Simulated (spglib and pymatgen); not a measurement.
**Ti$_{3}$O$_{5}$ structure problem**

```cif
data_O20Ti12
_chemical_formula_sum 'Ti12 O20'
_space_group_name_H-M_alt 'C2/m'
_space_group_IT_number 12
_space_group_name_Hall '-C 2y'
_cell_length_a 9.78070
_cell_length_b 3.78719
_cell_length_c 9.96107
_cell_angle_alpha 90.000
_cell_angle_beta 91.868
_cell_angle_gamma 90.000
loop_
_atom_site_label
_atom_site_type_symbol
_atom_site_symmetry_multiplicity
_atom_site_Wyckoff_symbol
_atom_site_fract_x
_atom_site_fract_y
_atom_site_fract_z
_atom_site_occupancy
Ti1 Ti 4 i 0.19707 0.00000 0.75631 1
Ti2 Ti 4 i 0.12832 0.00000 0.05133 1
Ti3 Ti 4 i 0.13527 0.00000 0.43547 1
O1 O 4 i 0.05188 0.00000 0.61331 1
O2 O 4 i 0.17737 0.50000 0.06068 1
O3 O 4 i 0.04598 0.00000 0.86784 1
O4 O 4 i 0.23424 0.00000 0.25116 1
O5 O 4 i 0.31193 0.00000 0.57364 1
```

Q: Compute the powder pattern for Co Kα radiation (λ = 1.79026 Å).

A: Simulated powder pattern, Co Kα, λ = 1.79026 Å (kinematic, ideal powder, no thermal factors, no anomalous dispersion; the 30 strongest lines at most, above 1 %, up to 2θ = 90°):

```
2θ (°)  I/Imax (%)       hkl
------  ----------  --------
20.72           11     (002)
21.11           38     (200)
29.37          100     (110)
30.24          7.8     (202)
37.45           35  (-2 0 3)
38.65           33     (203)
42.49           16     (310)
42.97          6.0     (400)
43.18          9.7  (-1 1 3)
43.72          9.5     (113)
46.94          5.7  (-2 0 4)
47.50          9.1  (-4 0 2)
48.27          8.6     (204)
48.82           14     (402)
53.20           13  (-4 0 3)
55.02          6.1     (403)
56.42           35     (020)
57.35          4.9  (-2 0 5)
58.80          6.8     (205)
60.56          5.7  (-3 1 4)
62.24          5.9     (314)
65.29          8.8     (006)
65.47          8.6  (-5 1 2)
66.82           12     (512)
69.70           10  (-2 2 3)
70.15          9.2  (-5 1 3)
70.49          9.8     (223)
71.52          7.4     (315)
77.79          6.2     (422)
81.25          6.2  (-4 2 3)
```

The structure is the DFT-relaxed one (GGA, GGA+U or r2SCAN) of Materials Project entry mp-556480. Worked out with spglib and pymatgen to 0.01 Å.
